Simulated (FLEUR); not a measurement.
# Magnetic state of Cr3PtN from several starts, part 2 of 3

Aim: find out whether Cr3PtN carries moments, and which collinear order costs least.

FLEUR MaX-R8.1; PBE; all-electron FLAPW, Dirac cores, scalar-relativistic bands.

So far. Step 2 (Start 1: ferro +++): After 52 cycles the largest moment stands at 0.678 μB. Step 3 (Run 2 (ferri ++-)): It lies 137 meV a seeded atom under the first start, and its largest moment is 2.14 μB against 0.678 μB.

## Step 4: Order 3, typed as no spin polarisation

A spinless run gives the zero against which the gain from the moments is read.

Input file inp.xml:

```
<?xml version="1.0" encoding="UTF-8" standalone="no"?>
<fleurInput fleurInputVersion="0.39">
   <comment>
      Cr3PtN
   </comment>
   <calculationSetup>
      <cutoffs Kmax="4.4" Gmax="13.2" GmaxXC="13.2" numbands="0"/>
      <scfLoop itmax="90" minDistance="0.00002" maxIterBroyd="15" imix="Anderson" alpha="0.05" precondParam="0.0" spinf="2.0" sdNocoIR="T"/>
      <coreElectrons ctail="T" frcor="F" kcrel="0" coretail_lmax="0"/>
      <xcFunctional name="pbe" relativisticCorrections="F"/>
      <magnetism jspins="1"/>
      <soc l_soc="F" theta="0.0" phi="0.0" spav="F"/>
      <expertModes spex="0" secvar="F"/>
      <geometryOptimization l_f="F" forcealpha="1.0" forcemix="BFGS" epsdisp="0.00001" epsforce="0.00001"/>
      <ldaU l_linMix="F" mixParam="0.05" spinf="1.0"/>
   </calculationSetup>
   <cell>
      <bzIntegration valenceElectrons="63.0" mode="hist" fermiSmearingEnergy="0.00110248">
         <kPointListSelection listName="default-1"/>
         <xi:include xmlns:xi="http://www.w3.org/2001/XInclude" href="kpts.xml"> </xi:include>
      </bzIntegration>
      <xi:include xmlns:xi="http://www.w3.org/2001/XInclude" href="sym.xml"> </xi:include>
      <bulkLattice scale="1.0">
         <bravaisMatrix>
            <row-1>    7.3952219457235273     0.0000000000000000     0.0000000000000000</row-1>
            <row-2>    0.0000000000000000     7.3952219457235273     0.0000000000000000</row-2>
            <row-3>    0.0000000000000000     0.0000000000000000     7.3952219457235273</row-3>
         </bravaisMatrix>
      </bulkLattice>
   </cell>
   <atomSpecies>
      <species name="Chromium (Cr)" element="Cr" atomicNumber="24">
         <mtSphere radius="2.3" gridPoints="761" logIncrement="0.016"/>
         <atomicCutoffs lmax="8" lnonsphr="6"/>
         <electronConfig flipSpins="F">
            <coreConfig>(1s1/2) (2s1/2) (2p1/2) (2p3/2)</coreConfig>
            <valenceConfig>(3s1/2) (3p1/2) (3p3/2) (4s1/2) (3d3/2) (3d5/2)</valenceConfig>
            <stateOccupation state="(4s1/2)" spinUp="0.500000" spinDown="0.500000"/>
            <stateOccupation state="(3d3/2)" spinUp="1.000000" spinDown="1.000000"/>
            <stateOccupation state="(3d5/2)" spinUp="1.500000" spinDown="1.500000"/>
         </electronConfig>
         <energyParameters s="4" p="4" d="3" f="4"/>
         <lo type="SCLO" l="0" n="3" eDeriv="0"/>
         <lo type="SCLO" l="1" n="3" eDeriv="0"/>
      </species>
      <species name="Platinum (Pt)" element="Pt" atomicNumber="78">
         <mtSphere radius="2.8" gridPoints="925" logIncrement="0.015"/>
         <atomicCutoffs lmax="10" lnonsphr="8"/>
         <electronConfig flipSpins="F">
            <coreConfig>(1s1/2) (2s1/2) (2p1/2) (2p3/2) (3s1/2) (3p1/2) (3p3/2) (4s1/2) (3d3/2) (3d5/2) (4p1/2) (4p3/2) (5s1/2) (4d3/2) (4d5/2) (4f5/2) (4f7/2)</coreConfig>
            <valenceConfig>(5p1/2) (5p3/2) (6s1/2) (5d3/2) (5d5/2)</valenceConfig>
            <stateOccupation state="(6s1/2)" spinUp="0.500000" spinDown="0.500000"/>
            <stateOccupation state="(5d3/2)" spinUp="1.800000" spinDown="1.800000"/>
            <stateOccupation state="(5d5/2)" spinUp="2.700000" spinDown="2.700000"/>
         </electronConfig>
         <energyParameters s="6" p="6" d="5" f="5"/>
         <lo type="SCLO" l="1" n="5" eDeriv="0"/>
      </species>
      <species name="Nitrogen (N)" element="N" atomicNumber="7">
         <mtSphere radius="1.3" gridPoints="431" logIncrement="0.024"/>
         <atomicCutoffs lmax="6" lnonsphr="4"/>
         <electronConfig flipSpins="F">
            <coreConfig>(1s1/2)</coreConfig>
            <valenceConfig>(2s1/2) (2p1/2) (2p3/2)</valenceConfig>
            <stateOccupation state="(2p1/2)" spinUp="0.500000" spinDown="0.500000"/>
            <stateOccupation state="(2p3/2)" spinUp="1.000000" spinDown="1.000000"/>
         </electronConfig>
         <energyParameters s="2" p="2" d="3" f="4"/>
      </species>
   </atomSpecies>
   <atomGroups>
      <atomGroup species="Chromium (Cr)">
         <relPos label="                   1">1.000/2.000 .0000000000 1.000/2.000</relPos>
         <relPos label="                   2">.0000000000 1.000/2.000 1.000/2.000</relPos>
         <relPos label="                   3">1.000/2.000 1.000/2.000 .0000000000</relPos>
         <force calculate="T" relaxXYZ="TTT"/>
      </atomGroup>
      <atomGroup species="Platinum (Pt)">
         <relPos label="                   4">.0000000000 .0000000000 .0000000000</relPos>
         <force calculate="T" relaxXYZ="TTT"/>
      </atomGroup>
      <atomGroup species="Nitrogen (N)">
         <relPos label="                   5">1.000/2.000 1.000/2.000 1.000/2.000</relPos>
         <force calculate="T" relaxXYZ="TTT"/>
      </atomGroup>
   </atomGroups>
   <output dos="F" band="F" slice="F">
      <bandDOS minEnergy="-.5*Htr" maxEnergy="0.5*Htr" sigma="0.015" storeEVData="T"/>
      <plotting iplot="0" polar="F">
         <plot TwoD="T" vec1="  1.0  0.0  0.0" vec2="  0.0  1.0  0.0" vec3="  0.0  0.0  1.0" zero="  0.0  0.0  0.0" file="plot"/>
      </plotting>
      <moessbauerParams electricFieldGradient="F" isomerShift="F" coreHyperfine="F" valenceHyperfine="F"/>
   </output>
</fleurInput>
```

Input file crystal.txt:

```
Cr3PtN
&input film=F cartesian=F /
3.91338292330  0.00000000000  0.00000000000
0.00000000000  3.91338292330  0.00000000000
0.00000000000  0.00000000000  3.91338292330
1.8897261246
1.0 1.0 1.0

5
24 0.50000000000  0.00000000000  0.50000000000
24 0.00000000000  0.50000000000  0.50000000000
24 0.50000000000  0.50000000000  0.00000000000
78 0.00000000000  0.00000000000  0.00000000000
7 0.50000000000  0.50000000000  0.50000000000

&kpt div1=8 div2=8 div3=8 gamma=T /
```

Command:

```sh
OMP_NUM_THREADS=1 inpgen -f crystal.txt > inpgen.log  # inp.xml is then edited as shown
OMP_NUM_THREADS=1 mpirun -n 4 fleur_MPI > fleur.log
```

Log:

```text
[banner, memory and clock lines left out]
Welcome to FLEUR        (www.flapw.de)
      MaX-Release 8.1          (www.max-centre.eu)

 ========== k-point set info ==========
 Selected k-point list: default-1
 k-point list type: mesh
 0 x 0 x 0
 Number of k points: 36

 [... set-up left out ...]
 Iteration:     1   Distance:      40.80329026 me/bohr^3
 Iteration:     2   Distance:      33.63087175 me/bohr^3
 Iteration:     3   Distance:      12.73954665 me/bohr^3
 Iteration:     4   Distance:      17.82120953 me/bohr^3
 Iteration:     5   Distance:      12.71407985 me/bohr^3
[...]
<FermiEnergy value="0.6771758017" units="Htr"/>
         [... left out ...]
         <totalEnergy value="   -21654.1988192507" units="Htr">
            <sumOfEigenvalues value="   -13144.1692590765">
               <coreElectrons value="-13125.6942508610"/>
               <valenceElectrons value="-18.4750082155"/>
            </sumOfEigenvalues>
         [... left out ...]
            <freeEnergy value="-21654.1997015170"/>
            <extrapolationTo0K value="-21654.1992603838"/>
         </totalEnergy>
         <densityConvergence units="me/bohr^3">
            <chargeDensity spin="1" distance="0.0000112766"/>
         </densityConvergence>
      </iteration>
```

Run time: 47 s. Hardware: 4 MPI ranks of Arm Neoverse V1, shared host; peak memory 0.25 GiB; 3.1 min of CPU time.

Read from the output:

| Item | Value |
| --- | --- |
| free energy | -589240.7919 eV |
| program's band gap on this mesh (in a metal only a level spacing) | 0.02215 eV |
| final state | non-magnetic (no spin polarisation) |

It lies 8.89 meV a seeded atom over the first start.

## Step 5: A faulty input

An input with a fault is tried, to see how the program answers.

Input file inp.xml:

```
<?xml version="1.0" encoding="UTF-8" standalone="no"?>
<fleurInput fleurInputVersion="0.39">
   <comment>
      Cr3PtN
   </comment>
   <calculationSetup>
      <cutoffs Kmax="4.4" Gmax="13.2" GmaxXC="13.2" numbands="0"/>
      <scfLoop itmax="100" minDistance="0.00002" maxIterBroyd="15" imix="Anderson" alpha="0.05" precondParam="0.0" spinf="2.0" sdNocoIR="T"/>
      <coreElectrons ctail="T" frcor="F" kcrel="0" coretail_lmax="0"/>
      <xcFunctional name="pbe" relativisticCorrections="F"/>
      <magnetism jspins="2"/>
      <soc l_soc="F" theta="0.0" phi="0.0" spav="F"/>
      <expertModes spex="0" secvar="F"/>
      <geometryOptimization l_f="F" forcealpha="1.0" forcemix="BFGS" epsdisp="0.00001" epsforce="0.00001"/>
      <ldaU l_linMix="F" mixParam="0.05" spinf="1.0"/>
   </calculationSetup>
   <cell>
      <bzIntegration valenceElectrons="63.0" mode="hist" fermiSmearingEnergy="0.00110248">
         <kPointListSelection listName="mesh"/>
         <xi:include xmlns:xi="http://www.w3.org/2001/XInclude" href="kpts.xml"> </xi:include>
      </bzIntegration>
      <xi:include xmlns:xi="http://www.w3.org/2001/XInclude" href="sym.xml"> </xi:include>
      <bulkLattice scale="1.0">
         <bravaisMatrix>
            <row-1>    7.3952219457235273     0.0000000000000000     0.0000000000000000</row-1>
            <row-2>    0.0000000000000000     7.3952219457235273     0.0000000000000000</row-2>
            <row-3>    0.0000000000000000     0.0000000000000000     7.3952219457235273</row-3>
         </bravaisMatrix>
      </bulkLattice>
   </cell>
   <atomSpecies>
      <species name="Chromium (2.500" element="Cr" atomicNumber="24">
         <mtSphere radius="2.3" gridPoints="761" logIncrement="0.016"/>
         <atomicCutoffs lmax="8" lnonsphr="6"/>
         <electronConfig flipSpins="F">
            <coreConfig>(1s1/2) (2s1/2) (2p1/2) (2p3/2)</coreConfig>
            <valenceConfig>(3s1/2) (3p1/2) (3p3/2) (4s1/2) (3d3/2) (3d5/2)</valenceConfig>
            <stateOccupation state="(4s1/2)" spinUp="0.5" spinDown="0.5"/>
            <stateOccupation state="(3d3/2)" spinUp="1.0" spinDown="1.0"/>
            <stateOccupation state="(3d5/2)" spinUp="2.75" spinDown="0.25"/>
         </electronConfig>
         <energyParameters s="4" p="4" d="3" f="4"/>
         <lo type="SCLO" l="0" n="3" eDeriv="0"/>
         <lo type="SCLO" l="1" n="3" eDeriv="0"/>
      </species>
      <species name="Platinum (Pt)" element="Pt" atomicNumber="78">
         <mtSphere radius="2.8" gridPoints="925" logIncrement="0.015"/>
         <atomicCutoffs lmax="10" lnonsphr="8"/>
         <electronConfig flipSpins="F">
            <coreConfig>(1s1/2) (2s1/2) (2p1/2) (2p3/2) (3s1/2) (3p1/2) (3p3/2) (4s1/2) (3d3/2) (3d5/2) (4p1/2) (4p3/2) (5s1/2) (4d3/2) (4d5/2) (4f5/2) (4f7/2)</coreConfig>
            <valenceConfig>(5p1/2) (5p3/2) (6s1/2) (5d3/2) (5d5/2)</valenceConfig>
            <stateOccupation state="(6s1/2)" spinUp="0.500000" spinDown="0.500000"/>
            <stateOccupation state="(5d3/2)" spinUp="1.800000" spinDown="1.800000"/>
            <stateOccupation state="(5d5/2)" spinUp="2.700000" spinDown="2.700000"/>
         </electronConfig>
         <energyParameters s="6" p="6" d="5" f="5"/>
         <lo type="SCLO" l="1" n="5" eDeriv="0"/>
      </species>
      <species name="Nitrogen (N)" element="N" atomicNumber="7">
         <mtSphere radius="1.3" gridPoints="431" logIncrement="0.024"/>
         <atomicCutoffs lmax="6" lnonsphr="4"/>
         <electronConfig flipSpins="F">
            <coreConfig>(1s1/2)</coreConfig>
            <valenceConfig>(2s1/2) (2p1/2) (2p3/2)</valenceConfig>
            <stateOccupation state="(2p1/2)" spinUp="0.500000" spinDown="0.500000"/>
            <stateOccupation state="(2p3/2)" spinUp="1.000000" spinDown="1.000000"/>
         </electronConfig>
         <energyParameters s="2" p="2" d="3" f="4"/>
      </species>
   </atomSpecies>
   <atomGroups>
      <atomGroup species="Chromium (2.500">
         <relPos label="                   1">1.000/2.000 .0000000000 1.000/2.000</relPos>
         <relPos label="                   2">.0000000000 1.000/2.000 1.000/2.000</relPos>
         <relPos label="                   3">1.000/2.000 1.000/2.000 .0000000000</relPos>
         <force calculate="T" relaxXYZ="TTT"/>
      </atomGroup>
      <atomGroup species="Platinum (Pt)">
         <relPos label="                   4">.0000000000 .0000000000 .0000000000</relPos>
         <force calculate="T" relaxXYZ="TTT"/>
      </atomGroup>
      <atomGroup species="Nitrogen (N)">
         <relPos label="                   5">1.000/2.000 1.000/2.000 1.000/2.000</relPos>
         <force calculate="T" relaxXYZ="TTT"/>
      </atomGroup>
   </atomGroups>
   <output dos="F" band="F" slice="F">
      <bandDOS minEnergy="-.5*Htr" maxEnergy="0.5*Htr" sigma="0.015" storeEVData="T"/>
      <plotting iplot="0" polar="F">
         <plot TwoD="T" vec1="  1.0  0.0  0.0" vec2="  0.0  1.0  0.0" vec3="  0.0  0.0  1.0" zero="  0.0  0.0  0.0" file="plot"/>
      </plotting>
      <moessbauerParams electricFieldGradient="F" isomerShift="F" coreHyperfine="F" valenceHyperfine="F"/>
   </output>
</fleurInput>
```

Input file crystal.txt:

```
Cr3PtN
&input film=F cartesian=F /
3.91338292330  0.00000000000  0.00000000000
0.00000000000  3.91338292330  0.00000000000
0.00000000000  0.00000000000  3.91338292330
1.8897261246
1.0 1.0 1.0

5
24 0.50000000000  0.00000000000  0.50000000000 : 2.500
24 0.00000000000  0.50000000000  0.50000000000 : 2.500
24 0.50000000000  0.50000000000  0.00000000000 : 2.500
78 0.00000000000  0.00000000000  0.00000000000
7 0.50000000000  0.50000000000  0.50000000000

&kpt div1=8 div2=8 div3=8 gamma=T /
```

Command:

```sh
OMP_NUM_THREADS=1 inpgen -f crystal.txt > inpgen.log  # inp.xml is then edited as shown
OMP_NUM_THREADS=4 fleur_MPI > fleur.log
```

Log:

```text
Welcome to FLEUR        (www.flapw.de)
      MaX-Release 8.1          (www.max-centre.eu)
**************FLEUR-Error*****************
Error message: No kPointList named: mesh found.
Error from PE:0/1
*****************************************
```

Elapsed: 2.5 s, on 1 MPI rank; peak memory 0.17 GiB.

The run ended with an error.

The program's message: “No kPointList named: mesh found.”

The fault in the input: a k list that isn't there.

listName must name a list in kpts.xml.

## Step 6: Ranking

Free energies are divided by the number of seeded atoms.

Orders:

```csv
start,final state,typed order kept,energy over the lowest (meV a seeded atom),largest sphere moment (μB),net moment (μB a primitive cell),mesh matched,CPU time (s)
ferro +++,ferromagnetic,yes,137.1,0.6775,2.161,yes,801.2
ferri ++-,ferrimagnetic,yes,0,2.138,1.263,yes,1336
no spin polarisation,non-magnetic,-,145.9,0,0,yes,186.3
```

(Continued in part 3 of 3.)

[Logs and program files are shortened in this print: banners, set-up blocks, solver, clock and traceback lines can be left out without a mark of their own.]

[Logs are printed without paths, hosts, clocks, repeated set-up lines and the standing remarks that a program may print on its own settings, such as how far it seeks lower states.]

[Hosts, paths, dates, database ids (printed as entryN), source tags and the programs' standing remarks are cut or masked in the printed files.]

[Where a cell is said to come from a database of computed structures, the database is the Materials Project.]
